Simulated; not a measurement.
# Offsets and T(E) for ZnSe/BeTe, part 3 of 6

Is the second crystal in ZnSe/BeTe a barrier for electrons, for holes, or both? The lead is ZnSe zinc blende(001) and the layer set into it BeTe zinc blende(001), on a common net of side 4.059 Å (+0.0 % and +1.4 % against typed lattice constants near PBE's). Layer spacings come from each crystal relaxed along the normal on that net, and the joins take bond lengths estimated from both crystals. The first steps treat the bulk crystals alone.

PBE DFT, plane waves, PAW files (the session's first sound run).

So far, slowest decay in the lead, at its filling level (Å⁻¹): step 6 (transmission through the layer, stack ZnSe 12 / BeTe 2 …) 0.064.

## Step 7: Transmission through the layer, stack ZnSe 12 / BeTe 4, barrier thickness 5.98 Å

Level of this step: PBE DFT, plane waves, PAW files; ballistic transmission by layer matching, the first crystal as both leads.

System of this step: ZnSe (12) / BeTe (4). The cell holds 16 atoms: 6 Zn, 6 Se, 2 Be and 2 Te. Cell: a = 4.059 Å, b = 4.059 Å, c = 22.696 Å, α = 90.0°, β = 90.0°, γ = 90.0°. Regions: 0: ZnSe, 12 atoms (6 Zn and 6 Se); 1: BeTe, 4 atoms (2 Be and 2 Te). The structure's axis is c.

A thicker layer on the same net, with the same lead.

File input.yaml:

```yaml
crystal:
  lattice:
    - [4.058792924, 0.0, 0.0]
    - [0.0, 4.058792924, 0.0]
    - [0.0, 0.0, 22.6959766789]
  atoms:
    - { symbol: Zn, position: [0.0, 0.0, 0.0] }
    - { symbol: Se, position: [0.5, 0.0, 0.0630400897] }
    - { symbol: Zn, position: [0.5, 0.5, 0.1260801794] }
    - { symbol: Se, position: [0.0, 0.5, 0.189120269] }
    - { symbol: Zn, position: [0.0, 0.0, 0.2521603587] }
    - { symbol: Se, position: [0.5, 0.0, 0.3152004484] }
    - { symbol: Zn, position: [0.5, 0.5, 0.3782405381] }
    - { symbol: Se, position: [0.0, 0.5, 0.4412806277] }
    - { symbol: Zn, position: [0.0, 0.0, 0.5043207174] }
    - { symbol: Se, position: [0.5, 0.0, 0.5673608071] }
    - { symbol: Zn, position: [0.5, 0.5, 0.6304008968] }
    - { symbol: Se, position: [0.0, 0.5, 0.6934409864] }
    - { symbol: Be, position: [0.0, 0.0, 0.7367117475] }
    - { symbol: Te, position: [0.5, 0.0, 0.7984407499] }
    - { symbol: Be, position: [0.5, 0.5, 0.8601697524] }
    - { symbol: Te, position: [0.0, 0.5, 0.9218987548] }
kpoints:
  mp_grid: { grid: [6, 6, 1] }
scf:
  occupations: { method: fermi_dirac, width: 0.02585 }
  max_iter: 120
hamiltonian:
  xc: pbe
output:
  eigenvalues: true
  transmission:
    leads: [[5, 7]]
    kpoints: [[0.0, 0.0]]
    e_range: [-2.07, 2.53]
    de: 0.06
  write_potential: true
  write_density: true
  volumetric_format: npy
  elf: true
```

On the command line:

```sh
> dft run input.yaml --threads 8 --pin off --max-ram 20480MiB --backend cpu --events-out ev --progress --plain --runs-dir out
```

Numbers of over 12 decimals in the logs are rounded to 6 here.

Log:

```text
[...]
Crystal: 16 atoms, lattice volume = 373.889 Å³
Basis set: ecut = 420 eV, 7347 PW (Γ)
Bands: 123, of which v1, the nominal top of the filled ones, is band 102 counted from 1 (101 counted from 0)
Symmetry: 4 space group operations
[...]
k-points: 16 of 36
[...]
SCF iter   1: F=—  HF=-66883.962939 eV  |F-HF|=—  |Δ(HF+E_count)|=         —  Δρ=1.10e-3  dr2=6.56e-2  ethr=1.77e-3  ⟨swp⟩=8.3  Hψ=8327  notcnv=0  defer=60
[...]
SCF iter   8: F=-66883.953248 eV  HF=-66883.953248 eV  |F-HF|=1.12e-7  |Δ(HF+E_count)|=   9.76e-7  Δρ=4.38e-6  dr2=8.92e-8  ethr=4.90e-11  ⟨swp⟩=8.6  Hψ=8884  notcnv=0
SCF 1 converged in 8 iterations: F = -66883.953248 eV  dr2 = 8.92e-8
[...]
transmission: 4 of 29 steps passed
transmission: 17 of 29 steps passed
transmission: 29 of 29 steps passed
SCF converged after 8 iterations
Free energy (F): -66883.953248 eV
[...]
Internal energy: -66883.953248 eV  (E = F + TS)
E sigma→0 (E₀):  -66883.953248 eV
Fermi energy:    7.472763 eV
[...]
--- Band table (eV; the first three rows and the last of 16) ---
  k-point 0: bands = [... 98 lower, 6.1547, 6.4811, 6.7068, 7.0083, 7.9205, 8.8556, 9.1273, 9.3731, ... 17 higher]
  k-point 1: bands = [... 98 lower, 6.0890, 6.1574, 6.4704, 6.6028, 8.7954, 9.0002, 9.4627, 9.6186, ... 17 higher]
  k-point 2: bands = [... 98 lower, 5.8395, 5.9153, 5.9634, 6.2544, 8.9973, 9.2263, 9.3952, 9.4899, ... 17 higher]
  k-point 15: bands = [... 98 lower, 4.3733, 4.4544, 4.4829, 4.5946, 9.3095, 9.3543, 9.5432, 9.8193, ... 17 higher]
--- Transmission ---
  basis      : 145 plane waves across, 29 finite elements along
  points     : 1, as listed
[...]
channels       : 0.000000e0 a spin
[...]
slowest decay  : 0.0398 /Å at (0.0000, 0.0000)
  junction   : crystal 0 to crystal 0, 7.87 to 27.70 Å
    transmission   : 0.000000e0 a spin
[...]
```

The job ended after 11 s (8 threads of Intel Xeon 6975P-C (Granite Rapids), shared host; peak memory 2.2 GiB; 73 s of CPU time).

This step gave:

```
free energy                      : -66883.9532 eV
Fermi energy                     : 7.473 eV
potential step in the lower lead : 11.4 meV
```

One spin. Table of transmission, mean over the listed wavevectors by energy, zero at the Fermi level:

```csv
energy (eV),"transmission, mean over the listed wavevectors"
-2.07,2.78
-1.89,2.12
-1.77,1.85
-1.59,1.58
-1.47,1.45
-1.29,1.28
-1.11,0.369
-0.99,0
-0.81,0
-0.63,0
-0.51,0
-0.33,0
-0.21,0
-0.03,0
0.15,0.0634
0.27,0.117
0.45,0.176
0.63,0.218
0.75,0.240
0.93,0.265
1.05,0.276
1.23,0.274
1.41,0.739
1.53,0.439
1.71,0.438
1.89,0.779
2.01,0.417
2.19,0.273
2.31,0.466
2.49,1.17
```

ELF in the ca plane at fractional y = 0.000, with atoms of Zn and Se and Be and Te within 0.2 Å of it. It is the smooth field of the valence electrons, not physical close to the nuclei.

Ten even steps from '0' (0.00) to '9' (0.87), each cell a mean:
```
22210000011100012210000012000465310000012210
36642000011211124653100011126998652000011221
88875200001122368887410001259986665300001112
98887510000113798888730000268753356520000012
73478620000015886358851000267520036630000002
62378730000015884148851000267510035630000002
86688620000014897678741000268631246620000002
99886310000112589887520000269865556410000112
67764100001121247775200001248997664100001122
23321000011210012431000012103787531000012210
11100000011100011100000012000143100000012210
```
Columns run along c (16.0 Å, from fractional 0.30 to 1.00 of the cell), rows up along a (4.1 Å). Atoms in or near the plane, at fractional coordinates: Se at (0.32, 0.50), Zn at (0.50, 0.00), Se at (0.57, 0.50), Be at (0.74, 0.00), Te at (0.80, 0.50).

Valence density in the ca plane at fractional y = 0.000, with atoms of Zn and Se and Be and Te within 0.2 Å of it. It is the smooth field of the valence electrons, not physical close to the nuclei.

Values in e/Å³, 6 rows by 16 columns, each cell a mean:
```
 0  0  0  0  4  3  0  0  0  0  0  0  0  0  0  3
 1  0  0  0  0  0  1  0  0  0  0  1  0  0  0  0
14  2  0  0  0  2 14  0  0  0  1  9  1  0  0  0
 8  1  0  0  0  1  8  0  0  0  1  6  1  0  0  0
 0  0  0  0  0  1  0  0  0  0  0  0  0  0  0  0
 0  0  0  0  9  6  0  0  0  0  0  0  0  0  0  5
```
Columns run along c (16.0 Å, from fractional 0.30 to 1.00 of the cell), rows up along a (4.1 Å). Atoms in or near the plane, at fractional coordinates: Se at (0.32, 0.50), Zn at (0.50, 0.00), Se at (0.57, 0.50), Be at (0.74, 0.00), Te at (0.80, 0.50).

Electrostatic potential energy in the ca plane at fractional y = 0.000, with atoms of Zn and Se and Be and Te within 0.2 Å of it. With pseudopotentials it is smooth inside the atoms' cores, unlike the true potential.

Ten even steps from '0' (-28 eV) to '9' (11 eV), each cell a mean:
```
69999999998400038999999997300489999999999720
88999999999731268999999998745788899999999862
76689999999887777678999999888765578999999987
44448999999999854446899999998557647999999999
46646999999999745654899999997489965899999999
57646999999999746764799999997499975899999999
45547999999999844544899999998569856899999999
54468999999988875457999999988744458999999998
88899999999854578889999999877777789999999975
79999999998510048999999998511589999999999840
69999999998300027999999997200279999999999710
```
Columns run along c (16.0 Å, from fractional 0.30 to 1.00 of the cell; values clipped at the 3rd and 97th percentile), rows up along a (4.1 Å). Atoms in or near the plane, at fractional coordinates: Se at (0.32, 0.50), Zn at (0.50, 0.00), Se at (0.57, 0.50), Be at (0.74, 0.00), Te at (0.80, 0.50).

At the listed wavevectors the lead's channels close after -1.11 eV and open again at +0.09 eV (grid energies). At +0.29 eV, 0.2 eV over the upper of these grid energies, the mean transmission is 0.12, and at -1.31 eV it is 1.3. In the worse lead the potential repeats within 11 meV, which the program lets pass.

## Step 8: T(E) of the stack, stack ZnSe 12 / BeTe 6, barrier thickness 8.78 Å

System of this step: ZnSe (12) / BeTe (6). The cell holds 18 atoms: 6 Zn, 6 Se, 3 Be and 3 Te. Its edges and angles: a = 4.059 Å, b = 4.059 Å, c = 25.659 Å, α = 85.5°, β = 85.5°, γ = 90.0°. Regions: 0: ZnSe, 12 atoms (6 Zn and 6 Se); 1: BeTe, 6 atoms (3 Be and 3 Te). The structure's axis is c.

A thicker layer on the same net, with the same lead.

File input.yaml:

```yaml
crystal:
  lattice:
    - [4.058792924, 0.0, 0.0]
    - [0.0, 4.058792924, 0.0]
    - [2.029396462, 2.029396462, 25.4979766789]
  atoms:
    - { symbol: Zn, position: [0.0, 0.0, 0.0] }
    - { symbol: Se, position: [0.4719437267, -0.0280562733, 0.0561125466] }
    - { symbol: Zn, position: [0.4438874534, 0.4438874534, 0.1122250932] }
    - { symbol: Se, position: [-0.0841688199, 0.4158311801, 0.1683376399] }
    - { symbol: Zn, position: [-0.1122250932, -0.1122250932, 0.2244501865] }
    - { symbol: Se, position: [0.3597186334, -0.1402813666, 0.2805627331] }
    - { symbol: Zn, position: [0.3316623601, 0.3316623601, 0.3366752797] }
    - { symbol: Se, position: [-0.1963939132, 0.3036060868, 0.3927878264] }
    - { symbol: Zn, position: [-0.2244501865, -0.2244501865, 0.448900373] }
    - { symbol: Se, position: [0.2474935402, -0.2525064598, 0.5050129196] }
    - { symbol: Zn, position: [0.2194372669, 0.2194372669, 0.5611254662] }
    - { symbol: Se, position: [-0.3086190064, 0.1913809936, 0.6172380128] }
    - { symbol: Be, position: [-0.3278768518, -0.3278768518, 0.6557537035] }
    - { symbol: Te, position: [0.1446503801, -0.3553496199, 0.7106992397] }
    - { symbol: Be, position: [0.1171776121, 0.1171776121, 0.7656447759] }
    - { symbol: Te, position: [-0.410295156, 0.089704844, 0.8205903121] }
    - { symbol: Be, position: [-0.4377679241, -0.4377679241, 0.8755358482] }
    - { symbol: Te, position: [0.0347593078, -0.4652406922, 0.9304813844] }
kpoints:
  mp_grid: { grid: [6, 6, 1] }
scf:
  occupations: { method: fermi_dirac, width: 0.02585 }
  max_iter: 120
hamiltonian:
  xc: pbe
output:
  eigenvalues: true
  transmission:
    leads: [[5, 7]]
    kpoints: [[0.0, 0.0]]
    e_range: [-2.07, 2.53]
    de: 0.06
  write_potential: true
  write_density: true
  volumetric_format: npy
```

Log:

```text
[...]
Crystal: 18 atoms, lattice volume = 420.049 Å³
Basis set: ecut = 420 eV, 8241 PW (Γ)
Bands: 134, of which v1, the nominal top of the filled ones, is band 111 counted from 1 (110 counted from 0)
Symmetry: 1 space group operations
k-points: 20 of 36 (time reversal used)
[...]
k-point 19: bands = [... 107 lower, 4.3324, 4.3791, 4.5410, 4.5987, 9.2406, 9.4945, 9.5005, 9.5945, ... 19 higher]
--- Transmission ---
  basis      : 145 plane waves across, 33 finite elements along
  points     : 1, as listed
[...]
channels       : 0.000000e0 a spin
[...]
slowest decay  : 0.0192 /Å at (0.0000, 0.0000)
  junction   : crystal 0 to crystal 0, 7.87 to 30.51 Å
    transmission   : 0.000000e0 a spin
[...]
[key lines of the parts left out:]
SCF converged after 8 iterations
Free energy (F): -73957.393702 eV
Fermi energy:    7.528797 eV
```

It took 14 s on 8 threads; peak memory 2.7 GiB.

One spin. The transmission, mean over the listed wavevectors by energy, zero at the Fermi level:

energy (eV), transmission, mean over the listed wavevectors and a bar:
```
    -2.07       1.47 ###############
    -1.95       1.54 ################
    -1.83       1.69 #################
    -1.71       1.99 ####################
    -1.59       2.66 ###########################
    -1.53       2.95 ##############################
    -1.47       2.64 ###########################
    -1.35       1.88 ###################
    -1.23       1.14 ############
    -1.11       0.00 
    -0.99       0.00 
    -0.81       0.00 
    -0.69       0.00 
    -0.57       0.00 
    -0.45       0.00 
    -0.33       0.00 
    -0.21       0.00 
    -0.09       0.00 
    -0.03       0.00 
     0.03       0.01 
     0.15       0.03 
     0.27       0.04 
     0.39       0.05 #
     0.51       0.06 #
     0.63       0.07 #
     0.75       0.07 #
     0.87       0.07 #
     0.99       0.06 #
     1.11       0.04 
     1.23       0.00 
     1.35       0.63 ######
     1.41       0.35 ####
     1.53       0.22 ##
     1.65       0.15 ##
     1.77       0.93 ##########
     1.89       0.54 ######
     2.01       1.02 ##########
     2.13       0.30 ###
     2.25       0.34 ###
     2.37       1.10 ###########
     2.49       0.86 #########
```

At the listed wavevectors the lead's channels close after -1.17 eV and open again at +0.03 eV (grid energies). At +0.23 eV, 0.2 eV over the upper of these grid energies, the mean transmission is 0.038, and at -1.37 eV it is 2.0. In the worse lead the potential repeats within 11 meV, which the program lets pass.

## Step 9: T(E) of the stack, stack ZnSe 12 / BeTe 8, barrier thickness 11.58 Å

System of this step: ZnSe (12) / BeTe (8). The cell holds 20 atoms: 6 Zn, 6 Se, 4 Be and 4 Te. Its edges and angles: a = 4.059 Å, b = 4.059 Å, c = 28.300 Å, α = 90.0°, β = 90.0°, γ = 90.0°. Regions: 0: ZnSe, 12 atoms (6 Zn and 6 Se); 1: BeTe, 8 atoms (4 Be and 4 Te). The structure's axis is c.

A thicker layer on the same net, with the same lead.

input.yaml, the sections that differ from step 8:

```yaml
crystal:
  lattice:
    - [4.058792924, 0.0, 0.0]
    - [0.0, 4.058792924, 0.0]
    - [0.0, 0.0, 28.2999766789]
  atoms:
    - { symbol: Zn, position: [0.0, 0.0, 0.0] }
    - { symbol: Se, position: [0.5, 0.0, 0.0505568051] }
    - { symbol: Zn, position: [0.5, 0.5, 0.1011136102] }
    - { symbol: Se, position: [0.0, 0.5, 0.1516704153] }
    - { symbol: Zn, position: [0.0, 0.0, 0.2022272204] }
    - { symbol: Se, position: [0.5, 0.0, 0.2527840255] }
    - { symbol: Zn, position: [0.5, 0.5, 0.3033408306] }
    - { symbol: Se, position: [0.0, 0.5, 0.3538976357] }
    - { symbol: Zn, position: [0.0, 0.0, 0.4044544408] }
    - { symbol: Se, position: [0.5, 0.0, 0.4550112459] }
    - { symbol: Zn, position: [0.5, 0.5, 0.505568051] }
    - { symbol: Se, position: [0.0, 0.5, 0.556124856] }
    - { symbol: Be, position: [0.0, 0.0, 0.5908270819] }
    - { symbol: Te, position: [0.5, 0.0, 0.6403324231] }
    - { symbol: Be, position: [0.5, 0.5, 0.6898377642] }
    - { symbol: Te, position: [0.0, 0.5, 0.7393431054] }
    - { symbol: Be, position: [0.0, 0.0, 0.7888484465] }
    - { symbol: Te, position: [0.5, 0.0, 0.8383537877] }
    - { symbol: Be, position: [0.5, 0.5, 0.8878591288] }
    - { symbol: Te, position: [0.0, 0.5, 0.93736447] }
# kpoints, scf, hamiltonian, output: as in step 8
```

Log:

```text
[...]
Crystal: 20 atoms, lattice volume = 466.208 Å³
Basis set: ecut = 420 eV, 9135 PW (Γ)
Bands: 144, of which v1, the nominal top of the filled ones, is band 120 counted from 1 (119 counted from 0)
Symmetry: 4 space group operations
[...]
k-points: 16 of 36
[...]
k-point 2: bands = [... 116 lower, 5.9371, 6.0548, 6.0923, 6.3304, 9.0465, 9.1263, 9.4402, 9.5228, ... 20 higher]
  k-point 15: bands = [... 116 lower, 4.4104, 4.4918, 4.5083, 4.6051, 9.2372, 9.2827, 9.4967, 9.8046, ... 20 higher]
--- Transmission ---
  basis      : 145 plane waves across, 36 finite elements along
  points     : 1, as listed
[...]
channels       : 1.000000e0 a spin
[...]
junction   : crystal 0 to crystal 0, 7.87 to 33.31 Å
    transmission   : 7.179310e-4 a spin
[...]
[key lines of the parts left out:]
SCF converged after 9 iterations
Free energy (F): -81030.832950 eV
Fermi energy:    7.553331 eV
```

Wall time 16 s (8 threads); peak memory 2.9 GiB; 1.9 min of CPU time.

One spin. The transmission, mean over the listed wavevectors by energy, zero at the Fermi level:

energy (eV), transmission, mean over the listed wavevectors and a bar:
```
   -2.010       1.74 ####################
   -1.830       1.46 #################
   -1.590       1.41 ################
   -1.410       1.55 ##################
   -1.230       2.60 ##############################
   -0.990       0.00 
   -0.810       0.00 
   -0.630       0.00 
   -0.390       0.00 
   -0.210       0.00 
   -0.030       0.00 
    0.210       0.01 
    0.390       0.02 
    0.630       0.02 
    0.810       0.03 
    0.990       0.03 
    1.230       0.02 
    1.410       0.05 #
    1.590       0.09 #
    1.770       0.01 
    1.890       0.81 #########
    2.010       0.36 ####
    2.190       0.54 ######
    2.430       0.88 ##########
```

At the listed wavevectors the lead's channels close after -1.23 eV and open again at -0.03 eV (grid energies). At +0.17 eV, 0.2 eV over the upper of these grid energies, the mean transmission is 0.013, and at -1.43 eV it is 1.5. In the worse lead the potential repeats within 11 meV, which the program lets pass.

## Step 10: Transmission through the layer, stack ZnSe 12 / BeTe 10, barrier thickness 14.38 Å

System of this step: ZnSe (12) / BeTe (10). The cell holds 22 atoms: 6 Zn, 6 Se, 5 Be and 5 Te. Its edges and angles: a = 4.059 Å, b = 4.059 Å, c = 31.234 Å, α = 86.3°, β = 86.3°, γ = 90.0°. Regions: 0: ZnSe, 12 atoms (6 Zn and 6 Se); 1: BeTe, 10 atoms (5 Be and 5 Te). The structure's axis is c.

A thicker layer on the same net, with the same lead.

File input.yaml:

```yaml
crystal:
  lattice:
    - [4.058792924, 0.0, 0.0]
    - [0.0, 4.058792924, 0.0]
    - [2.029396462, 2.029396462, 31.1019766789]
  atoms:
    - { symbol: Zn, position: [0.0, 0.0, 0.0] }
    - { symbol: Se, position: [0.4769989474, -0.0230010526, 0.0460021053] }
    - { symbol: Zn, position: [0.4539978947, 0.4539978947, 0.0920042105] }
    - { symbol: Se, position: [-0.0690031579, 0.4309968421, 0.1380063158] }
    - { symbol: Zn, position: [-0.0920042105, -0.0920042105, 0.1840084211] }
    - { symbol: Se, position: [0.3849947368, -0.1150052632, 0.2300105263] }
    - { symbol: Zn, position: [0.3619936842, 0.3619936842, 0.2760126316] }
    - { symbol: Se, position: [-0.1610073684, 0.3389926316, 0.3220147369] }
    - { symbol: Zn, position: [-0.1840084211, -0.1840084211, 0.3680168421] }
    - { symbol: Se, position: [0.2929905263, -0.2070094737, 0.4140189474] }
    - { symbol: Zn, position: [0.2699894737, 0.2699894737, 0.4600210527] }
    - { symbol: Se, position: [-0.253011579, 0.246988421, 0.5060231579] }
    - { symbol: Be, position: [-0.2687995174, -0.2687995174, 0.5375990347] }
    - { symbol: Te, position: [0.2086777984, -0.2913222016, 0.5826444032] }
    - { symbol: Be, position: [0.1861551142, 0.1861551142, 0.6276897717] }
    - { symbol: Te, position: [-0.3363675701, 0.1636324299, 0.6727351402] }
    - { symbol: Be, position: [-0.3588902543, -0.3588902543, 0.7177805086] }
    - { symbol: Te, position: [0.1185870614, -0.3814129386, 0.7628258771] }
    - { symbol: Be, position: [0.0960643772, 0.0960643772, 0.8078712456] }
    - { symbol: Te, position: [-0.426458307, 0.073541693, 0.8529166141] }
    - { symbol: Be, position: [-0.4489809913, -0.4489809913, 0.8979619826] }
    - { symbol: Te, position: [0.0284963245, -0.4715036755, 0.943007351] }
kpoints:
  mp_grid: { grid: [6, 6, 1] }
scf:
  occupations: { method: fermi_dirac, width: 0.02585 }
  max_iter: 120
hamiltonian:
  xc: pbe
output:
  eigenvalues: true
  transmission:
    leads: [[5, 7]]
    kpoints: [[0.0, 0.0]]
    e_range: [-2.07, 2.53]
    de: 0.06
  write_potential: true
  write_density: true
  volumetric_format: npy
```

Log:

```text
[...]
Crystal: 22 atoms, lattice volume = 512.368 Å³
Basis set: ecut = 420 eV, 10043 PW (Γ)
Bands: 155, of which v1, the nominal top of the filled ones, is band 129 counted from 1 (128 counted from 0)
Symmetry: 1 space group operations
k-points: 20 of 36 (time reversal used)
[...]
k-point 2: bands = [... 125 lower, 5.9822, 6.0992, 6.1661, 6.3476, 9.0432, 9.1210, 9.4521, 9.5223, ... 22 higher]
  k-point 19: bands = [... 125 lower, 4.3977, 4.4368, 4.5383, 4.6050, 9.1989, 9.3600, 9.4832, 9.4918, ... 22 higher]
--- Transmission ---
  basis      : 145 plane waves across, 40 finite elements along
  points     : 1, as listed
[...]
channels       : 1.000000e0 a spin
[...]
junction   : crystal 0 to crystal 0, 7.87 to 36.11 Å
    transmission   : 7.484910e-4 a spin
[...]
[key lines of the parts left out:]
SCF converged after 9 iterations
Free energy (F): -88104.271960 eV
Fermi energy:    7.566384 eV
```

It took 21 s on 8 threads; peak memory 3.6 GiB.

One spin. Table of transmission, mean over the listed wavevectors by energy, zero at the Fermi level:

```csv
energy (eV),"transmission, mean over the listed wavevectors"
-2.07,1.50
-1.95,2.02
-1.83,2.75
-1.71,1.85
-1.59,1.47
-1.47,1.29
-1.35,1.19
-1.23,0.926
-1.11,0
-0.99,0
-0.81,0
-0.69,0
-0.57,0
-0.45,0
-0.33,0
-0.21,0
-0.09,0
-0.03,7.5e-4
0.03,0.00248
0.15,0.00482
0.27,0.00619
0.39,0.00700
0.51,0.00746
0.63,0.00766
0.75,0.00763
0.87,0.00729
0.99,0.00627
1.11,0.00341
1.23,0.0212
1.41,0.0342
1.53,1.9e-5
1.65,0.0709
1.77,0.434
1.89,0.965
2.01,0.0811
2.13,0.383
2.25,0.945
2.31,1.68
2.37,1.19
2.49,0.918
```

At the listed wavevectors the lead's channels close after -1.23 eV and open again at -0.03 eV (grid energies). At +0.17 eV, 0.2 eV over the upper of these grid energies, the mean transmission is 0.0051, and at -1.43 eV it is 1.3. In the worse lead the potential repeats within 11 meV, which the program lets pass.

(Continued in part 4 of 6.)

[Logs are printed without paths, hosts, clocks, repeated set-up lines and the standing remarks that a program may print on its own settings, such as how far it seeks lower states.]

[Hosts, paths, dates, database ids (printed as entryN), source tags and the programs' standing remarks are cut or masked in the printed files.]
